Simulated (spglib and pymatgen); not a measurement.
## Tb(CoSi)$_{2}$ structure problem

A powder of Tb(CoSi)2 is tetragonal.

Simulated powder pattern, Cu Kα, λ = 1.54184 Å (kinematic, ideal powder, no thermal factors, no anomalous dispersion; the 18 strongest lines at most, above 1 %, up to 2θ = 90°):

```
2θ (°)  I/Imax (%)
------  ----------
24.83           52
32.83          7.8
36.20           59
36.98           17
37.81          100
47.11           39
52.71           18
53.97           13
60.82           26
61.35           15
67.19           19
68.83           12
73.36           14
74.41          2.6
78.73          4.0
80.32          5.9
80.79          6.6
81.30           20
```

Problem. What lattice and cell parameters give these lines?

Solution. Centring I, a = b = 3.8582 Å, c = 9.7234 Å, α = β = γ = 90.00°. Lines: 24.83° (101), 32.83° (110), 36.20° (103), 36.98° (004), 37.81° (112), 47.11° (200), 52.71° (105), 53.97° (211), 60.82° (213), 61.35° (204), 67.19° (116), 68.83° (220), 73.36° (215), 74.41° (301), 78.73° (008), 80.32° (303), 80.79° (224), 81.30° (312). The structure behind the pattern has space group I4/mmm (No. 139); the lines alone need not fix it.

Structure: Materials Project mp-3292, relaxed with DFT. By spglib and pymatgen, symprec 0.01 Å.
